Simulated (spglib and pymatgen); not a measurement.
# Ba8Bi4H2O in I4/mmm

Space group I4/mmm (No. 139); a = b = 5.312 Å, c = 38.704 Å, α = β = γ = 90.00°

```json
[
 {"atom": "Ba", "site": "4c", "symmetry": "mmm.", "x": "0.0000", "y": "0.5000", "z": "0.0000"},
 {"atom": "Ba", "site": "4e", "symmetry": "4mm", "x": "0.0000", "y": "0.0000", "z": "0.0843"},
 {"atom": "Ba", "site": "4e", "symmetry": "4mm", "x": "0.0000", "y": "0.0000", "z": "0.3399"},
 {"atom": "Ba", "site": "4d", "symmetry": "-4m2", "x": "0.0000", "y": "0.5000", "z": "0.2500"},
 {"atom": "Bi", "site": "4e", "symmetry": "4mm", "x": "0.0000", "y": "0.0000", "z": "0.4325"},
 {"atom": "Bi", "site": "4e", "symmetry": "4mm", "x": "0.0000", "y": "0.0000", "z": "0.1796"},
 {"atom": "H", "site": "4e", "symmetry": "4mm", "x": "0.0000", "y": "0.0000", "z": "0.2709"},
 {"atom": "O", "site": "2a", "symmetry": "4/mmm", "x": "0.0000", "y": "0.0000", "z": "0.0000"}
]
```

Do the factor-group analysis of the Γ-point phonons.

Point group 4/mmm, 15 atoms in the primitive cell, 45 modes. Γ = 5A1g + B1g + 6Eg + 8A2u + B2u + 9Eu. Acoustic: A2u + Eu. IR active: 7A2u + 8Eu. Raman active: 5A1g + B1g + 6Eg. Silent: B2u. (Labels as in phonopy's character tables, standard setting.)

The structure is the DFT-relaxed one (GGA, GGA+U or r2SCAN) of Materials Project entry mp-865213. Analysis: spglib and pymatgen, 0.01 Å.
